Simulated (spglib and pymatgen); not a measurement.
K₂NaIrF₆ structure problem

Space group Fm-3m (No. 225); a = b = c = 8.555 Å, α = β = γ = 90.00°

| atom | site | symmetry | x | y | z |
|---|---|---|---|---|---|
| K | 8c | -43m | 0.2500 | 0.2500 | 0.2500 |
| Na | 4b | m-3m | 0.5000 | 0.5000 | 0.5000 |
| Ir | 4a | m-3m | 0.0000 | 0.0000 | 0.0000 |
| F | 24e | 4m.m | 0.0000 | 0.0000 | 0.2377 |

Question: Which reflections appear in the electron diffraction pattern down [011]?

Answer: one of each Friedel pair, out to 0.57 1/Å (kinematic intensities, thin crystal, no double diffraction; above 0.5 % of the strongest):

```json
[
 {"hkl": "1 1 -1", "g (1/Å)": "0.202", "d (Å)": "4.939", "I (%)": "14"},
 {"hkl": "1 -1 1", "g (1/Å)": "0.202", "d (Å)": "4.939", "I (%)": "14"},
 {"hkl": "200", "g (1/Å)": "0.234", "d (Å)": "4.278", "I (%)": "7.4"},
 {"hkl": "0 2 -2", "g (1/Å)": "0.331", "d (Å)": "3.025", "I (%)": "49"},
 {"hkl": "3 1 -1", "g (1/Å)": "0.388", "d (Å)": "2.579", "I (%)": "6.8"},
 {"hkl": "3 -1 1", "g (1/Å)": "0.388", "d (Å)": "2.579", "I (%)": "6.8"},
 {"hkl": "2 2 -2", "g (1/Å)": "0.405", "d (Å)": "2.470", "I (%)": "7.7"},
 {"hkl": "2 -2 2", "g (1/Å)": "0.405", "d (Å)": "2.470", "I (%)": "7.7"},
 {"hkl": "400", "g (1/Å)": "0.468", "d (Å)": "2.139", "I (%)": "100"},
 {"hkl": "1 3 -3", "g (1/Å)": "0.510", "d (Å)": "1.963", "I (%)": "3.2"},
 {"hkl": "1 -3 3", "g (1/Å)": "0.510", "d (Å)": "1.963", "I (%)": "3.2"},
 {"hkl": "4 2 -2", "g (1/Å)": "0.573", "d (Å)": "1.746", "I (%)": "18"},
 {"hkl": "4 -2 2", "g (1/Å)": "0.573", "d (Å)": "1.746", "I (%)": "18"}
]
```

Structure: Materials Project mp-1111884, relaxed with DFT. (spglib and pymatgen; tolerance 0.01 Å.)
